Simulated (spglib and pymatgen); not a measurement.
Space group Immm (No. 71); a = 4.349 Å, b = 9.614 Å, c = 12.978 Å, α = β = γ = 90.00°

```tsv
atom	site	symmetry	x	y	z
Y	2a	mmm	0.0000	0.0000	0.0000
Y	4i	mm2	0.0000	0.0000	0.2998
Ga	8l	m..	0.0000	0.3691	0.3412
Ga	8l	m..	0.0000	0.2803	0.1424
Ag	4h	m2m	0.0000	0.1908	0.5000
Ag	2d	mmm	0.0000	0.5000	0.0000
```

Problem. Generate every atomic position in the conventional cell.

Solution. 28 atoms, in fractional coordinates:

| atom | x | y | z |
|---|---|---|---|
| Y | 0.0000 | 0.0000 | 0.0000 |
| Y | 0.5000 | 0.5000 | 0.5000 |
| Y | 0.0000 | 0.0000 | 0.2998 |
| Y | 0.0000 | 0.0000 | 0.7002 |
| Y | 0.5000 | 0.5000 | 0.2002 |
| Y | 0.5000 | 0.5000 | 0.7998 |
| Ga | 0.0000 | 0.3691 | 0.3412 |
| Ga | 0.0000 | 0.3691 | 0.6588 |
| Ga | 0.0000 | 0.6309 | 0.3412 |
| Ga | 0.0000 | 0.6309 | 0.6588 |
| Ga | 0.5000 | 0.1309 | 0.1588 |
| Ga | 0.5000 | 0.1309 | 0.8412 |
| Ga | 0.5000 | 0.8691 | 0.1588 |
| Ga | 0.5000 | 0.8691 | 0.8412 |
| Ga | 0.0000 | 0.2803 | 0.1424 |
| Ga | 0.0000 | 0.2803 | 0.8576 |
| Ga | 0.0000 | 0.7197 | 0.1424 |
| Ga | 0.0000 | 0.7197 | 0.8576 |
| Ga | 0.5000 | 0.2197 | 0.3576 |
| Ga | 0.5000 | 0.2197 | 0.6424 |
| Ga | 0.5000 | 0.7803 | 0.3576 |
| Ga | 0.5000 | 0.7803 | 0.6424 |
| Ag | 0.0000 | 0.1908 | 0.5000 |
| Ag | 0.0000 | 0.8092 | 0.5000 |
| Ag | 0.5000 | 0.3092 | 0.0000 |
| Ag | 0.5000 | 0.6908 | 0.0000 |
| Ag | 0.0000 | 0.5000 | 0.0000 |
| Ag | 0.5000 | 0.0000 | 0.5000 |

Coordinates from mp-1104155 of the Materials Project (computed, not measured). (spglib and pymatgen; tolerance 0.01 Å.)
